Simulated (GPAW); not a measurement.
**Screening of a field by Ga2O2 monolayer**

Wanted: the out-of-plane polarisability of Ga2O2 monolayer.

Calculated with GPAW 26.7.0; GPAW, PAW setups; layer in a repeated cell with vacuum, relaxation of atoms and in-plane cell, in the first sound run; inputs show where later runs differ.

### 1. Starting point

The cell holds 4 atoms: 2 O and 2 Ga. Its edges and angles: a = 2.980 Å, b = 2.980 Å, c = 18.100 Å, α = 90.0°, β = 90.0°, γ = 120.0°. Vacuum lies along c.

### 2. Relaxing the atoms

The atoms are relaxed first, since the surface dipole, and with it the work function, follows the positions of the outer layers.

Input file run.py:

```python
import json
import numpy as np
from ase import Atoms
from ase.filters import FrechetCellFilter
from ase.optimize import BFGS
from gpaw import GPAW, PW

slab = Atoms(
    ['O', 'Ga', 'Ga', 'O'],
    positions=[
        [-0.00000, 1.72027, 7.00000],
        [0.00000, 0.00000, 7.82992],
        [0.00000, 0.00000, 10.26992],
        [-0.00000, 1.72027, 11.09983]],
    cell=[[2.9796, 0.0, 0.0], [-1.4898, 2.58041, 0.0], [0.0, 0.0, 18.0998]],
    pbc=[True, True, True])

slab.calc = GPAW(mode=PW(600), xc='PBE', kpts={'size': (12, 12, 1), 'gamma': True},
                 occupations={'name': 'fermi-dirac', 'width': 0.05}, nbands='200%',
                 convergence={'density': 1e-05}, maxiter=200,
                 symmetry={'tolerance': 1e-3}, txt='slab.txt')
result = {}
# The in-plane cell is free; stress needs a cell that repeats along all three vectors
path = []
opt = BFGS(FrechetCellFilter(slab, mask=[1, 1, 0, 0, 0, 1]), maxstep=0.2)
opt.attach(lambda: path.append((slab.get_potential_energy(), slab.positions.tolist(), slab.get_forces().tolist())))
result['relaxed'] = bool(opt.run(fmax=0.02, steps=45))
result['path'] = path
result['cell'] = slab.cell.tolist()
print('in-plane lattice', slab.cell.cellpar().round(4)[[0, 1, 5]])
energy = slab.get_potential_energy()
fermi = slab.calc.get_fermi_level()
v = slab.calc.get_electrostatic_potential().mean((0, 1)) - fermi
n = slab.calc.get_pseudo_density().mean((0, 1))
L = slab.cell[2, 2]
z = np.arange(len(v)) * L / len(v)
low, high = slab.positions[:, 2].min(), slab.positions[:, 2].max()
below, above = np.interp([low - 4.8, high + 4.8], z, v)
slopes = [np.interp(x, z, np.gradient(v, z)) for x in (low - 4.8, high + 4.8)]
eps = np.array([[slab.calc.get_eigenvalues(k, s) for k in range(len(slab.calc.get_ibz_k_points()))]
                for s in range(slab.calc.get_number_of_spins())]) - fermi
top, bottom = eps[eps < 0].max(), eps[eps > 0].min()
dipole = slab.get_dipole_moment()[2]
print(f'energy {energy:.4f} eV, Fermi level {fermi:.4f} eV, dipole {dipole:.5f} e A')
print(f'potential 4.8 A off the faces, from the Fermi level: lower {below:.4f} eV, upper {above:.4f} eV')
print(f'slope of the potential there: lower {slopes[0]:.5f}, upper {slopes[1]:.5f} eV/A')
print(f'nearest levels on the mesh: {top:.4f} and {bottom:.4f} eV')
print('magnetic moment', round(slab.get_magnetic_moment(), 3))
result.update(energy=energy, fermi=fermi, dipole=dipole, below=below, above=above, slopes=slopes, edges=[top, bottom],
              z=z.tolist(), v=v.tolist(), n=n.tolist(), positions=slab.positions.tolist(),
              forces=slab.get_forces(apply_constraint=False).tolist(), moments=slab.get_magnetic_moments().tolist())
json.dump(result, open('result.json', 'w'))
```

Run with:

```sh
$ OMP_NUM_THREADS=1 OPENBLAS_NUM_THREADS=1 python run.py
```

The log of the run:

```text
Step          Energy          fmax
BFGS:    0      -21.415954        1.193487
BFGS:    1      -21.467558        1.018311
BFGS:    2      -21.665806        0.274644
BFGS:    3      -21.678731        0.227960
BFGS:    4      -21.684893        0.143242
BFGS:    5      -21.687263        0.129544
BFGS:    6      -21.690001        0.177311
BFGS:    7      -21.693552        0.160399
BFGS:    8      -21.695824        0.076959
BFGS:    9      -21.697463        0.011930
in-plane lattice [  3.0992   3.0992 120.    ]
energy -21.6975 eV, Fermi level -2.2696 eV, dipole 0.00011 e A
potential 4.8 A off the faces, from the Fermi level: lower 6.2892 eV, upper 6.2872 eV
slope of the potential there: lower 0.00035, upper 0.00054 eV/A
nearest levels on the mesh: -0.9655 and 0.7709 eV
magnetic moment 0.0
```

Elapsed: 4.6 min, on 1 thread of Arm Neoverse V1, shared host; peak memory 0.28 GiB.

This step gave:

| Property | Result |
| --- | --- |
| dipole along the normal | 1.10e-4 e·Å |
| levels nearest the Fermi level on the mesh | -0.9655, 0.7709 eV from the Fermi level |

The electrostatic potential energy of an electron (without an applied field's), less the Fermi level, planar mean by z:

z (Å), electrostatic potential energy of an electron (without an applied field's), less the Fermi level, planar mean (eV) and a bar from the least value:
```
      0.0        6.3 ##############################
      0.5        6.3 ##############################
      1.0        6.3 ##############################
      1.5        6.3 ##############################
      2.0        6.3 ##############################
      2.5        6.3 ##############################
      3.0        6.3 ##############################
      3.5        6.3 ##############################
      4.0        6.3 ##############################
      4.5        6.3 ##############################
      5.0        6.3 ##############################
      5.5        6.2 ##############################
      6.0        5.6 #############################
      6.5        1.9 ########################
      7.0      -12.1 ###
      7.5      -13.2 #
      8.0      -12.6 ##
      8.5       -2.3 #################
      9.0        1.8 #######################
      9.5       -0.9 ###################
     10.0      -10.5 #####
     10.5      -14.1 
     11.0      -13.2 #
     11.5        0.0 #####################
     12.0        5.3 #############################
     12.5        6.1 ##############################
     13.0        6.3 ##############################
     13.5        6.3 ##############################
     14.0        6.3 ##############################
     14.5        6.3 ##############################
     15.0        6.3 ##############################
     15.5        6.3 ##############################
     16.0        6.3 ##############################
     16.5        6.3 ##############################
     17.0        6.3 ##############################
     17.5        6.3 ##############################
     18.0        6.3 ##############################
```

The pseudo valence density, planar mean oscillates, so the rows of the table below give means over windows of 1.21 Å about each position, cut where the curve ends. Its maxima inside the range that stand out by 2 % of the span (Å: e/Å³): 7.1: 0.955, 8.3: 0.209, 9.8: 0.209, 11.0: 0.955. Its minima: 7.9: 0.0764, 9.1: 0.140, 10.2: 0.0764.

The pseudo valence density, planar mean by z; means over each step:

```
z (Å)  pseudo valence density, planar mean (e/Å³)
 3.02                                      4.2e-6
 4.23                                      2.1e-4
 5.45                                      0.0141
 6.65                                       0.526
 7.87                                       0.277
 9.07                                       0.163
10.29                                       0.303
11.50                                       0.494
12.71                                      0.0118
13.91                                      1.8e-4
15.12                                      3.6e-6
```

The relaxation lowered the energy of the cell by 0.282 eV (energies extrapolated to zero smearing; the optimiser's log prints free energies). The largest force left on a free atom is 0.012 eV/Å.

### 3. The slab's potential

With the geometry fixed, the planar mean of the potential gives the vacuum level on each side.

This step: GPAW, PAW setups; slab in vacuum (GPAW 26.7.0).

The cell differs from the one that the last finished run ended in (c 18.100 → 18.049 Å).

run.py: that of step 2 with these lines changed.

```diff
@@ -3,4 +3,2 @@
 from ase import Atoms
-from ase.filters import FrechetCellFilter
-from ase.optimize import BFGS
 from gpaw import GPAW, PW
@@ -10,22 +8,15 @@
     positions=[
-        [-0.00000, 1.72027, 7.00000],
-        [0.00000, 0.00000, 7.82992],
-        [0.00000, 0.00000, 10.26992],
-        [-0.00000, 1.72027, 11.09983]],
-    cell=[[2.9796, 0.0, 0.0], [-1.4898, 2.58041, 0.0], [0.0, 0.0, 18.0998]],
-    pbc=[True, True, True])
+        [-0.00000, 1.78931, 7.00000],
+        [0.00000, -0.00000, 7.76774],
+        [0.00000, -0.00000, 10.28125],
+        [-0.00000, 1.78931, 11.04898]],
+    cell=[[3.09919, 0.0, 0.0], [-1.54959, 2.68398, 0.0], [0.0, 0.0, 18.049]],
+    pbc=[True, True, False])
 
-slab.calc = GPAW(mode=PW(600), xc='PBE', kpts={'size': (12, 12, 1), 'gamma': True},
+slab.calc = GPAW(mode=PW(500), xc='PBE', kpts={'size': (12, 12, 1), 'gamma': True},
                  occupations={'name': 'fermi-dirac', 'width': 0.05}, nbands='200%',
                  convergence={'density': 1e-05}, maxiter=200,
+                 poissonsolver={'dipolelayer': 'xy'},
                  symmetry={'tolerance': 1e-3}, txt='slab.txt')
 result = {}
-# The in-plane cell is free; stress needs a cell that repeats along all three vectors
-path = []
-opt = BFGS(FrechetCellFilter(slab, mask=[1, 1, 0, 0, 0, 1]), maxstep=0.2)
-opt.attach(lambda: path.append((slab.get_potential_energy(), slab.positions.tolist(), slab.get_forces().tolist())))
-result['relaxed'] = bool(opt.run(fmax=0.02, steps=45))
-result['path'] = path
-result['cell'] = slab.cell.tolist()
-print('in-plane lattice', slab.cell.cellpar().round(4)[[0, 1, 5]])
 energy = slab.get_potential_energy()
```

The log of the run:

```text
energy -21.0251 eV, Fermi level -2.2608 eV, dipole -0.00042 e A
potential 4.8 A off the faces, from the Fermi level: lower 6.2906 eV, upper 6.2942 eV
slope of the potential there: lower -0.00037, upper 0.00037 eV/A
nearest levels on the mesh: -0.9556 and 0.7613 eV
magnetic moment 0.0
```

It took 19 s on 1 thread; peak memory 0.19 GiB.

This step gave:

```yaml
dipole_along_the_normal: -4.24e-4 e·Å
levels_nearest_the_fermi_level_on_the_mesh: -0.9556, 0.7613 eV from the Fermi level
upper_work_function: 6.294 eV
lower_work_function: 6.291 eV
upper_ionisation_energy: 7.250 eV
```

Electrostatic potential energy of an electron (without an applied field's), less the Fermi level, planar mean against z:

```
z (Å)  electrostatic potential energy of an electron (without an applied field's), less the Fermi level, planar mean (eV)
  0.0                                                                                                                6.29
  0.5                                                                                                                6.29
  1.0                                                                                                                6.29
  1.5                                                                                                                6.29
  2.0                                                                                                                6.29
  2.5                                                                                                                6.29
  3.0                                                                                                                6.29
  3.5                                                                                                                6.29
  4.0                                                                                                                6.29
  4.5                                                                                                                6.28
  5.0                                                                                                                6.26
  5.5                                                                                                                6.15
  6.0                                                                                                                5.52
  6.5                                                                                                                1.53
  7.0                                                                                                               -12.5
  7.5                                                                                                               -13.4
  8.0                                                                                                               -12.1
  8.5                                                                                                               -1.87
  9.0                                                                                                                1.79
  9.5                                                                                                               -1.16
 10.0                                                                                                               -11.0
 10.5                                                                                                               -13.9
 11.0                                                                                                               -13.2
 11.5                                                                                                               0.569
 12.0                                                                                                                5.37
 12.5                                                                                                                6.13
 13.0                                                                                                                6.26
 13.5                                                                                                                6.29
 14.0                                                                                                                6.29
 14.5                                                                                                                6.29
 15.0                                                                                                                6.29
 15.5                                                                                                                6.29
 16.0                                                                                                                6.29
 16.5                                                                                                                6.29
 17.0                                                                                                                6.29
 17.5                                                                                                                6.29
```

The pseudo valence density, planar mean oscillates, so the rows of the table below give means over windows of 1.32 Å about each position, cut where the curve ends. Its maxima inside the range that stand out by 2 % of the span (Å: e/Å³): 7.0: 0.932, 8.3: 0.212, 9.8: 0.212, 11.1: 0.932. Its minima: 7.9: 0.0751, 9.0: 0.139, 10.2: 0.0751.

Table of pseudo valence density, planar mean by z; means over each step:

z (Å), pseudo valence density, planar mean (e/Å³) and a bar:
```
     3.30      0.000 
     4.62      0.001 
     5.94      0.109 ######
     7.26      0.571 #############################
     8.58      0.162 ########
     9.90      0.180 #########
    11.22      0.593 ##############################
    12.54      0.023 #
    13.86      0.000 
    15.18      0.000
```

Force by atom:

```
atom  x (eV/Å)  y (eV/Å)  z (eV/Å)    size
  O1    0.0000    0.0000   -0.0651  0.0651
 Ga2    0.0000    0.0000    0.0357  0.0357
 Ga3    0.0000    0.0000   -0.0357  0.0357
  O4    0.0000    0.0000    0.0651  0.0651
```

The layer is gapped, so the Fermi level lies somewhere inside the gap, set by smearing and numerics, and these work functions are no property of the material; the band edges below the vacuum level are. The potential is flat to 3.7e-4 eV/Å where it is read, so the vacuum is wide enough.

### 4. In a field

A uniform field along the normal polarises the slab; the atoms stay fixed, so this is the electronic response alone.

run.py: that of step 3 with these lines changed.

```diff
@@ -4,2 +4,3 @@
 from gpaw import GPAW, PW
+from gpaw.external import ConstantElectricField
 
@@ -19,2 +20,3 @@
                  poissonsolver={'dipolelayer': 'xy'},
+                 external=ConstantElectricField(-0.2, [0, 0, 1]),
                  symmetry={'tolerance': 1e-3}, txt='slab.txt')
```

The log of the run:

```text
energy -21.0298 eV, Fermi level -2.2611 eV, dipole -0.04561 e A
potential 4.8 A off the faces, from the Fermi level: lower 5.7972 eV, upper 6.7894 eV
slope of the potential there: lower -0.00036, upper 0.00037 eV/A
nearest levels on the mesh: -0.9560 and 0.7600 eV
magnetic moment 0.0
```

Wall time 63 s (1 thread); peak memory 0.32 GiB.

Numbers from this step:

| Item | Value |
| --- | --- |
| dipole along the normal | -0.04561 e·Å |
| levels nearest the Fermi level on the mesh | -0.9560, 0.7600 eV from the Fermi level |
| potential below the slab, the applied field's own ramp left out | 5.797 eV from the Fermi level |
| potential above the slab, the applied field's own ramp left out | 6.789 eV from the Fermi level |

Electrostatic potential energy of an electron (without an applied field's), less the Fermi level, planar mean against z:

z (Å), electrostatic potential energy of an electron (without an applied field's), less the Fermi level, planar mean (eV) and a bar from the least value:
```
      0.0        6.3 #############################
      0.5        5.8 #############################
      1.0        5.8 #############################
      1.5        5.8 #############################
      2.0        5.8 #############################
      2.5        5.8 #############################
      3.0        5.8 #############################
      3.5        5.8 #############################
      4.0        5.8 #############################
      4.5        5.8 #############################
      5.0        5.8 #############################
      5.5        5.7 ############################
      6.0        5.0 ###########################
      6.5        1.1 ######################
      7.0      -12.8 #
      7.5      -13.7 
      8.0      -12.3 ##
      8.5       -2.0 #################
      9.0        1.8 #######################
      9.5       -1.1 ##################
     10.0      -10.9 ####
     10.5      -13.6 
     11.0      -12.8 #
     11.5        1.0 ######################
     12.0        5.8 #############################
     12.5        6.6 ##############################
     13.0        6.8 ##############################
     13.5        6.8 ##############################
     14.0        6.8 ##############################
     14.5        6.8 ##############################
     15.0        6.8 ##############################
     15.5        6.8 ##############################
     16.0        6.8 ##############################
     16.5        6.8 ##############################
     17.0        6.8 ##############################
     17.5        6.8 ##############################
```

Force by atom:

```
atom  x (eV/Å)  y (eV/Å)  z (eV/Å)   size
  O1    -0.001     0.001     0.010  0.010
 Ga2     0.000     0.000    -0.039  0.039
 Ga3     0.000     0.000    -0.110  0.110
  O4    -0.001     0.001     0.141  0.141
```

The dipole is now -0.0456 e Å, against -4.2e-4 in the run without a field.

(Continued in part 2 of 2.)

[Logs are printed without paths, hosts, clocks, repeated set-up lines and the standing remarks that a program may print on its own settings, such as how far it seeks lower states.]

[Hosts, paths, dates, database ids (printed as entryN), source tags and the programs' standing remarks are cut or masked in the printed files.]
